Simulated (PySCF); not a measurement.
Gas-phase reaction: 4 H3SiCCH + 2 CH3 → 4 H2CSiH2 + 3 C2H2 (acetylene)

Computed with PySCF and rigid-rotor harmonic-oscillator thermochemistry at 1 bar. † marks an energy on the PBE0/def2-TZVP geometry and frequencies; other levels use their own. 6-31G* has spherical d functions here. Open shells (unrestricted): CH3 (multiplicity 2); the rest are closed-shell singlets. H2CSiH2: computed as isolated molecules; such fragments, hydroxides, amides, oligomers or adducts are transient or little studied in the gas.

ωB97M-V/def2-TZVP† gives ΔH°(298 K) = 235 kJ.

### Question
What do HF/6-31G*, PBE0/def2-QZVP†, ωB97X-V/def2-TZVP† give?

### Answer
HF/6-31G*: 488 kJ; PBE0/def2-QZVP†: 236 kJ; ωB97X-V/def2-TZVP†: 268 kJ. For scale, ΔH°(298 K) is 235 kJ at this level, 268 kJ at ωB97X-V/def2-TZVP†, and runs from 99 to 488 kJ over the 20 levels computed.
